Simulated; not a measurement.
Input and output of a relaxation of the atoms for Sc (P1, 4 atoms in the cell).

Method: PBEsol, PAW files made with PBE (plane waves).

The change in words: atoms moved at random; scf.convergence.dr2_threshold: default (1e-07 eV) → 0.001 eV; relax: default → atoms; relax.f_tol: default → 0.03 eV/Å. Reference geometry:
```yaml
crystal:
  lattice:
    - [3.29985, 0.00000, 0.00000]
    - [-1.64993, 2.85775, 0.00000]
    - [0.00000, 0.00000, 10.61729]
  atoms:
    - { symbol: Sc, position: [0.98893, 0.98007, 0.00224] }
    - { symbol: Sc, position: [0.01735, 0.00954, 0.50083] }
    - { symbol: Sc, position: [0.35750, 0.70840, 0.24423] }
    - { symbol: Sc, position: [0.63623, 0.30200, 0.75270] }
```

Reference input (self-consistent single point, DFT, PBEsol, plane waves, PAW files made with PBE): kpoints.mp_grid.grid = 8 8 2; hamiltonian.xc = pbesol; hamiltonian.pseudopotentials = {kind: paw} (the program's default PAW files); scf.occupations.method = cold; scf.occupations.width = 0.136 eV. This run's input differs from it in these lines:

Input for the program:
```diff
@@ -7,6 +7,6 @@
   atoms:
-    - { symbol: Sc, position: [-0.01107000, -0.01993300, 0.00223800] }
-    - { symbol: Sc, position: [0.01735100, 0.00953800, 0.50082600] }
-    - { symbol: Sc, position: [0.35749500, 0.70840100, 0.24423200] }
-    - { symbol: Sc, position: [0.63622500, 0.30199500, 0.75270300] }
+    - { symbol: Sc, position: [-0.01657400, -0.02383900, 0.00105400] }
+    - { symbol: Sc, position: [0.01427100, 0.00040800, 0.50375600] }
+    - { symbol: Sc, position: [0.36348000, 0.71472800, 0.24467200] }
+    - { symbol: Sc, position: [0.63882400, 0.30870400, 0.75051600] }
 kpoints:
@@ -23,2 +23,6 @@
     width: 0.136 eV
+  convergence:
+    dr2_threshold: 1.0e-03 eV
+relax:
+  f_tol: 0.03
 output:
```

Output, abridged:

```
   [... SCF lines of the steps left out ...]
relax step   1: F+E_penalty+E_count = -8445.30382458 eV  Δ(F+E_penalty+E_count) = +0.000e0 eV  max|allowed force component| = 2.807e-1 eV/Å  Δτ_max = 0.0000 Å  (5 SCF iters, accepted)
relax step   2: F+E_penalty+E_count = -8445.33752752 eV  Δ(F+E_penalty+E_count) = -3.370e-2 eV  max|allowed force component| = 6.259e-2 eV/Å  Δτ_max = 0.1603 Å  (4 SCF iters, accepted)
relax step   3: F+E_penalty+E_count = -8445.33869846 eV  Δ(F+E_penalty+E_count) = -1.171e-3 eV  max|allowed force component| = 1.371e-2 eV/Å  Δτ_max = 0.0144 Å  (3 SCF iters, accepted)
solved again in the potential of the output density, not every published eigenvalue holds within its bar: 101 eigenvalues moved, the lowest at band 0 …
Stability not checked (fill_not_monotonic)
Free energy (F): -8445.338698 eV
Internal energy: -8445.335979 eV  (E = F + TS)
E sigma→0 (E₀):  -8445.337792 eV
Entropy (-TS):   -0.002720 eV (-0.680 meV/atom)
Fermi energy:    8.879990 eV
--- Forces (eV/Å), atoms counted from 1 ---
  atom   1  Sc     0.00057879    -0.00181185     0.01370394
   [... lines left out ...]
  atoms:
    - { symbol: Sc, position: [0.00012535799117548992, 0.00032033590762931403, -2.01170213434996e-5] }
    - { symbol: Sc, position: [-9.647010942364063e-5, -2.77082073922782e-5, 0.5000155813390371] }
    - { symbol: Sc, position: [0.3331651429640826, 0.6664366480618832, 0.25001708595628214] }
    - { symbol: Sc, position: [0.6668069691541655, 0.3332717242378797, 0.7499854497260241] }
```

The run converged. 

Summary of the result:
```
Property                                                 Value
-----------------------------------------------  -------------
Free energy E − TS (on the zero of these files)  -8445.3387 eV
Fermi level (on the code's own zero)                   8.88 eV
Pressure                                             -3.08 GPa
Largest force (vector length)                       0.014 eV/Å
Relaxation steps                                             3
```

The starting cell was generated: these elements placed on a structure prototype, without a prior relaxation; it need not be a known phase or ordering of this composition. Its atoms were displaced at random from the sites of space group no. 194. For this run, on top of that: atoms moved at random. The program's pressure includes its estimate of the finite-basis (Pulay) stress.
